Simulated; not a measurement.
Subject: the energy of one form of CaGeO3 over another. The value is E(A) − E(B), in meV per atom.

A: CaGeO3 (Pnma), 20 atoms in the cell, strained in plane: a, b and their angle held; this is a structure built by hand that this text hasn't matched to a measured one, k-point mesh 6×6×5 on the run's own vectors.
```
CaGeO3
1.0
    5.27502     0.00000    -0.00003
    0.00000     5.27502    -0.00001
   -0.00004    -0.00002     7.44548
Ca Ge O
4 4 12
Direct
  0.53588   0.50752   0.75295
  0.46791   0.49475   0.25295
  0.96791   0.00752   0.25295
  0.03588   0.99476   0.75295
  0.50190   0.00114   0.50295
  0.00190   0.50114   0.50295
  0.00189   0.50114   0.00295
  0.50189   0.00114   0.00295
  0.49034   0.06888   0.75295
  0.51346   0.93339   0.25295
  0.01345   0.56888   0.25295
  0.99034   0.43339   0.75295
  0.78692   0.78705   0.96780
  0.21687   0.21523   0.03810
  0.71687   0.28705   0.03809
  0.28692   0.71523   0.96780
  0.28692   0.71523   0.53810
  0.71687   0.28705   0.46780
  0.21687   0.21523   0.46780
  0.78692   0.78705   0.53810
```

B: CaGeO3 (cubic perovskite, Pm-3m), 5 atoms in the cell, strained in plane: a, b and their angle held; this is a structure built by hand that this text hasn't matched to a measured one, k-point mesh 10×10×10 on the run's own vectors.
```xyz
5
Lattice="3.7300 0.0000 0.0000 0.0000 3.7300 0.0000 0.0000 0.0000 3.7343" Properties=species:S:1:pos:R:3 pbc="T T T"
Ca     0.0000     0.0000    -0.0506
Ge     1.8650     1.8650     1.8161
O      1.8650     1.8650     3.6832
O      1.8650     0.0000     1.8160
O      0.0000     1.8650     1.8160
```

Computed with an electronic-structure code (plane waves, PAW), the program's default PAW set, cutoff 420 eV, 500 eV for r2SCAN. The structures are at rest with r2SCAN, within the held lattices; other levels are single points on them. HSE06 runs on coarser k-point meshes, mended by the r2SCAN difference between the two meshes. Neutral cells; Fermi-Dirac smearing of at most 0.05 eV in the solids, energies taken to zero width. The lattices are those relaxed with r2SCAN or held as stated, so at other levels the solids can be strained, which adds to the spread. Larger cells are relaxed on a coarser mesh till forces fall under 0.03 eV/Å, which some starts already meet. A dispersion term (D3(BJ), or D4 for r2SCAN) was computed beside these levels and is taken off wherever the name lacks it. The PAW files were made for PBE and serve at the other functionals too. Space groups of crystals are read within 0.01 Å. Static lattices, no vibrational contributions. The structures are the rest points that the relaxations reached, not proven lowest. No phonons were computed, so the higher form may be unstable once its symmetry is let go.

Task: What value does HSE06 give?

Result: -46 meV/atom for A less B, so CaGeO3 (Pnma) (A) lies lower.

Task: What do the other levels give, and how wide is the spread?

Result: 
```csv
Functional,value (meV/atom),less HSE06
r2SCAN,-48,-2
```

The levels shown span only 2 meV/atom, too little to tell them apart.

The program is a code for electronic structure.
